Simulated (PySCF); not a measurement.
Gas-phase reaction: SiOCl₂ → SiO + Cl₂

Computed with PySCF and rigid-rotor harmonic-oscillator thermochemistry at 1 bar. † marks an energy on the PBE0/def2-TZVP geometry and frequencies; other levels use their own. 6-31G* has spherical d functions here. All species are closed-shell singlets. B3LYP is the form with VWN-RPA correlation. SiOCl₂: computed as isolated molecules; such fragments, hydroxides, amides, oligomers or adducts are transient or little studied in the gas. The harmonic model lacks anharmonicity and excited electronic states, which grow with temperature; levels with a mode under 35 cm⁻¹ are left out.

ΔH° and ΔS° at 298 K: B3LYP/6-31G* 336 kJ, 133 J/K; HF/6-31G* 359 kJ, 135 J/K; M06-2X/def2-TZVP† 364 kJ, 133 J/K; PBE0/def2-QZVP† 371 kJ, 133 J/K; PBE0/def2-SVP† 378 kJ, 133 J/K; PBE0/def2-TZVP 374 kJ, 133 J/K.

Q: With the heat capacities included, give log10 K (1 bar) at 600, 1000, 1200, 1600, 2000 K from B3LYP/6-31G*, HF/6-31G*, M06-2X/def2-TZVP†, PBE0/def2-QZVP†, PBE0/def2-SVP†, PBE0/def2-TZVP.

A: 
```
T (K)  B3LYP/6-31G*  HF/6-31G*  M06-2X/def2-TZVP†  PBE0/def2-QZVP†  PBE0/def2-SVP†  PBE0/def2-TZVP
-----  ------------  ---------  -----------------  ---------------  --------------  --------------
600           -22.4      -24.2              -24.8            -25.4           -26.0           -25.6
1000          -10.7      -11.8              -12.2            -12.6           -12.9           -12.7
1200           -7.9       -8.7               -9.1             -9.4            -9.7            -9.5
1600           -4.3       -4.9               -5.2             -5.4            -5.7            -5.5
2000           -2.2       -2.6               -2.9             -3.1            -3.3            -3.1
```
